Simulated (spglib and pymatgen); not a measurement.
Total pair distribution g(r) of the ideal crystal, all pairs weighted alike, broadened by a Gaussian of σ = 0.08 Å:

```json
[
 {"r (Å)": "1.6", "g(r)": "0.00"},
 {"r (Å)": "1.7", "g(r)": "0.04"},
 {"r (Å)": "1.8", "g(r)": "0.68"},
 {"r (Å)": "1.9", "g(r)": "2.27"},
 {"r (Å)": "2.0", "g(r)": "1.59"},
 {"r (Å)": "2.1", "g(r)": "0.24"},
 {"r (Å)": "2.2", "g(r)": "0.01"},
 {"r (Å)": "2.3", "g(r)": "0.00"},
 {"r (Å)": "2.4", "g(r)": "0.05"},
 {"r (Å)": "2.5", "g(r)": "0.57"},
 {"r (Å)": "2.6", "g(r)": "1.95"},
 {"r (Å)": "2.7", "g(r)": "2.91"},
 {"r (Å)": "2.8", "g(r)": "1.72"},
 {"r (Å)": "2.9", "g(r)": "0.26"},
 {"r (Å)": "3.0", "g(r)": "0.07"},
 {"r (Å)": "3.1", "g(r)": "0.94"},
 {"r (Å)": "3.2", "g(r)": "3.21"},
 {"r (Å)": "3.3", "g(r)": "2.31"},
 {"r (Å)": "3.4", "g(r)": "0.35"},
 {"r (Å)": "3.5", "g(r)": "0.09"},
 {"r (Å)": "3.6", "g(r)": "0.69"},
 {"r (Å)": "3.7", "g(r)": "1.36"},
 {"r (Å)": "3.8", "g(r)": "1.12"},
 {"r (Å)": "3.9", "g(r)": "1.72"},
 {"r (Å)": "4.0", "g(r)": "1.17"},
 {"r (Å)": "4.1", "g(r)": "0.18"},
 {"r (Å)": "4.2", "g(r)": "0.01"},
 {"r (Å)": "4.3", "g(r)": "0.01"},
 {"r (Å)": "4.4", "g(r)": "0.22"},
 {"r (Å)": "4.5", "g(r)": "1.17"},
 {"r (Å)": "4.6", "g(r)": "1.52"},
 {"r (Å)": "4.7", "g(r)": "0.50"},
 {"r (Å)": "4.8", "g(r)": "0.37"},
 {"r (Å)": "4.9", "g(r)": "1.31"},
 {"r (Å)": "5.0", "g(r)": "1.11"},
 {"r (Å)": "5.1", "g(r)": "0.58"},
 {"r (Å)": "5.2", "g(r)": "1.96"},
 {"r (Å)": "5.3", "g(r)": "2.38"},
 {"r (Å)": "5.4", "g(r)": "0.87"},
 {"r (Å)": "5.5", "g(r)": "1.32"},
 {"r (Å)": "5.6", "g(r)": "2.27"},
 {"r (Å)": "5.7", "g(r)": "1.04"},
 {"r (Å)": "5.8", "g(r)": "0.95"},
 {"r (Å)": "5.9", "g(r)": "0.84"},
 {"r (Å)": "6.0", "g(r)": "0.17"}
]
```

**Question.** Pick the candidate that matches the pair distribution.
A. Cs2KMoF6, Fm-3m (No. 225), a = b = c = 9.4147 Å, α = β = γ = 90.00°
B. Cs2KNiF6, Fm-3m (No. 225), a = b = c = 9.0933 Å, α = β = γ = 90.00°
C. Cs2KScF6, Fm-3m (No. 225), a = b = c = 9.3302 Å, α = β = γ = 90.00°

**Answer.** B, Cs2KNiF6, Fm-3m (No. 225), a = b = c = 9.0933 Å, α = β = γ = 90.00°

Other candidates: Cs2KMoF6, DFT-relaxed, Materials Project mp-557133; Cs2KScF6, DFT-relaxed, Materials Project mp-1113131.

Coordinates from mp-557958 of the Materials Project (computed, not measured). Analysis: spglib and pymatgen, 0.01 Å.
